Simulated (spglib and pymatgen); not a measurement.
A powder of Gd is cubic.

Simulated powder pattern, Ag Kα, λ = 0.560885 Å (kinematic, ideal powder, no thermal factors, no anomalous dispersion; the 18 strongest lines at most, above 1 %, up to 2θ = 30°):

| 2θ (°) | I/Imax (%) |
|---|---|
| 10.78 | 100 |
| 12.45 | 52 |
| 17.65 | 42 |
| 20.72 | 53 |
| 21.65 | 15 |
| 25.05 | 7.4 |
| 27.34 | 22 |
| 28.07 | 21 |

Index the lines and give the lattice centring and cell parameters.

With 1/d² = (h² + k² + l²)/a², the values of sin²θ stand in the ratios 3 : 4 : 8 : 11 : 12 : 16 : 19 : 20. Centring F, a = 5.1716 Å, b = 5.1716 Å, c = 5.1716 Å, α = 90.00°, β = 90.00°, γ = 90.00°. Lines: 10.78° (111), 12.45° (200), 17.65° (220), 20.72° (311), 21.65° (222), 25.05° (400), 27.34° (331), 28.07° (420). The structure behind the pattern has space group Fm-3m (No. 225); the lines alone need not fix it.

Coordinates from mp-614502 of the Materials Project (computed, not measured). Worked out with spglib and pymatgen to 0.01 Å.
